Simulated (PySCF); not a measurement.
C2H3AuN, SMILES C[N+]#[C-]->[Au+], charge +1, multiplicity 1.

Coordinates come from a PBE-D3(BJ)/def2-SVP optimisation. The spin state was assumed, not searched. The isomer is the one that the SMILES or the coordinates give; other isomers of the formula were not compared. The def2 effective core potentials stand for the cores of Au; spin–orbit coupling is left out.

Calculation: PBE-D3(BJ)/def2-SVP run with PySCF.

Frequencies are harmonic and unscaled.

Modes within 1.5 cm⁻¹ of each other (mostly degenerate sets) share a row, with their intensities summed.

```tsv
mode	ν (cm⁻¹)	IR (km/mol)	moving atoms (share of kinetic energy)
1–2	152	17.0	C 61 %, N 21 %, H 17 %
3	357	10.0	C 50 %, N 25 %, Au 17 %, H 8 %
4–5	377	0.1	C 47 %, N 44 %, H 9 %
6	1006	1.1	C 72 %, N 20 %
7–8	1073	3.7	H 72 %, C 21 %
9	1362	0.0	H 85 %, C 15 %
10–11	1384	49.3	H 98 %
12	2331	86.6	C 50 %, N 49 %
13	2984	16.8	H 98 %
14–15	3095	24.1	H 90 %, C 10 %
```
